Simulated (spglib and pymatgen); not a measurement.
This cell was written in a non-standard basis with a shifted origin.

```
CELL_PARAMETERS angstrom
      0.00000     0.00000    -9.84866
     -6.57042     5.13182     9.84866
      6.57042     0.00000     9.84866
ATOMIC_POSITIONS crystal
  C  0.90499 0.07923 0.57801
  C  0.47466 0.57923 0.85676
  C  0.81557 0.57923 0.48859
  C  0.72802 0.07923 0.70984
  C  0.29769 0.57923 0.98859
  C  0.37494 0.57923 0.35676
  C  0.82774 0.07923 0.20984
  C  0.38711 0.07923 0.07801
  Dy 0.83802 0.57923 0.71495
  Dy 0.72796 0.57923 0.21495
  Dy 0.36466 0.07923 0.85165
  Dy 0.34989 0.57923 0.56505
  Dy 0.28639 0.07923 0.50155
  Dy 0.85279 0.07923 0.00155
  Dy 0.91629 0.57923 0.06505
  Dy 0.47472 0.07923 0.35165
  Re 0.74552 0.07923 0.31153
  Re 0.18906 0.57923 0.75507
  Re 0.45716 0.57923 0.25507
  Re 0.01362 0.07923 0.81153
```

**Question.** Reduce this cell to its standard setting and name the space group.

**Answer.** Orthorhombic, point group mmm, Pearson symbol oP20; the primitive cell holds 20 atoms. Sites, in one of the equivalent choices of origin:

Space group Pnma (No. 62); a = 6.570 Å, b = 5.132 Å, c = 9.849 Å, α = 90.00°, β = 90.00°, γ = 90.00°

```
atom  site  symmetry       x       y       z
----  ----  --------  ------  ------  ------
Dy      4c       .m.  0.3184  0.2500  0.4450
Dy      4c       .m.  0.0317  0.7500  0.2832
Re      4c       .m.  0.2782  0.2500  0.1341
C       4c       .m.  0.0447  0.2500  0.2589
C       4c       .m.  0.1765  0.2500  0.9501
```

Coordinates from mp-1188135 of the Materials Project (computed, not measured). Analysis: spglib and pymatgen, 0.01 Å.
